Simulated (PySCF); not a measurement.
Gas-phase reaction: Al + 3 CH3 ⇌ Al(CH3)3

Method: PySCF energies plus ideal-gas RRHO corrections (1 bar). † marks an energy on the PBE0/def2-TZVP geometry and frequencies; other levels use their own. CCSD(T) freezes the core. 6-31G* has spherical d functions here. Open shells (unrestricted): Al (multiplicity 2), CH3 (multiplicity 2); the rest are closed-shell singlets. Spin-orbit splitting is ignored; it lowers the true energy and changes the entropy of Al. B3LYP is the form with VWN-RPA correlation. CCSD(T) isn't extrapolated to the basis-set limit.

```csv
level,"ΔH°(298 K), kJ"
B3LYP/6-31G*,-775
B3LYP/def2-TZVP†,…
BLYP/def2-TZVP†,-760
CCSD(T)/def2-SVP†,…
PBE/def2-SVP,-840
PBE0/def2-SVP†,-827
PBE0/def2-TZVP,…
LDA/def2-TZVP†,…
ωB97X-V/def2-TZVP†,-850
```

Q: Complete the blanks.

A: 
- B3LYP/def2-TZVP†, ΔH°(298 K), kJ: -775
- CCSD(T)/def2-SVP†, ΔH°(298 K), kJ: -780
- PBE0/def2-TZVP, ΔH°(298 K), kJ: -810
- LDA/def2-TZVP†, ΔH°(298 K), kJ: -979
